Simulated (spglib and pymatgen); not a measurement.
**K₃V(SO)₂ structure problem**

Space group P2₁/c (No. 14); a = 10.7064 Å, b = 7.3983 Å, c = 11.8292 Å, α = γ = 90.00°, β = 121.83°

```json
[
 {"atom": "K", "site": "4e", "symmetry": "1", "x": "0.0633", "y": "0.2589", "z": "0.1176"},
 {"atom": "K", "site": "4e", "symmetry": "1", "x": "0.5157", "y": "0.3645", "z": "0.3397"},
 {"atom": "K", "site": "4e", "symmetry": "1", "x": "0.7690", "y": "0.2753", "z": "0.2065"},
 {"atom": "V", "site": "4e", "symmetry": "1", "x": "0.3066", "y": "0.1991", "z": "0.4717"},
 {"atom": "S", "site": "4e", "symmetry": "1", "x": "0.2496", "y": "0.5346", "z": "0.0569"},
 {"atom": "S", "site": "4e", "symmetry": "1", "x": "0.1394", "y": "0.4193", "z": "0.4089"},
 {"atom": "O", "site": "4e", "symmetry": "1", "x": "0.4754", "y": "0.2158", "z": "0.0854"},
 {"atom": "O", "site": "4e", "symmetry": "1", "x": "0.3049", "y": "0.1297", "z": "0.3338"}
]
```

**Question.** Which reflections appear in the electron diffraction pattern down [110]?

**Answer.** one of each Friedel pair, out to 0.47 1/Å (kinematic intensities, thin crystal, no double diffraction; above 0.5 % of the strongest):

```json
[
 {"hkl": "1 -1 0", "g (1/Å)": "0.174", "d (Å)": "5.740", "I (%)": "12"},
 {"hkl": "002", "g (1/Å)": "0.199", "d (Å)": "5.025", "I (%)": "13"},
 {"hkl": "1 -1 -2", "g (1/Å)": "0.217", "d (Å)": "4.619", "I (%)": "3.2"},
 {"hkl": "1 -1 1", "g (1/Å)": "0.228", "d (Å)": "4.394", "I (%)": "1.0"},
 {"hkl": "1 -1 -3", "g (1/Å)": "0.291", "d (Å)": "3.433", "I (%)": "5.2"},
 {"hkl": "1 -1 2", "g (1/Å)": "0.305", "d (Å)": "3.279", "I (%)": "100"},
 {"hkl": "2 -2 -1", "g (1/Å)": "0.329", "d (Å)": "3.039", "I (%)": "46"},
 {"hkl": "2 -2 -2", "g (1/Å)": "0.339", "d (Å)": "2.950", "I (%)": "41"},
 {"hkl": "2 -2 0", "g (1/Å)": "0.348", "d (Å)": "2.870", "I (%)": "2.1"},
 {"hkl": "2 -2 -3", "g (1/Å)": "0.376", "d (Å)": "2.660", "I (%)": "1.7"},
 {"hkl": "1 -1 -4", "g (1/Å)": "0.378", "d (Å)": "2.648", "I (%)": "1.8"},
 {"hkl": "1 -1 3", "g (1/Å)": "0.393", "d (Å)": "2.548", "I (%)": "28"},
 {"hkl": "2 -2 1", "g (1/Å)": "0.393", "d (Å)": "2.545", "I (%)": "0.7"},
 {"hkl": "004", "g (1/Å)": "0.398", "d (Å)": "2.513", "I (%)": "11"},
 {"hkl": "2 -2 -4", "g (1/Å)": "0.433", "d (Å)": "2.309", "I (%)": "4.8"},
 {"hkl": "1 -1 -5", "g (1/Å)": "0.469", "d (Å)": "2.131", "I (%)": "12"}
]
```

Coordinates from mp-560426 of the Materials Project (computed, not measured). By spglib and pymatgen, symprec 0.01 Å.
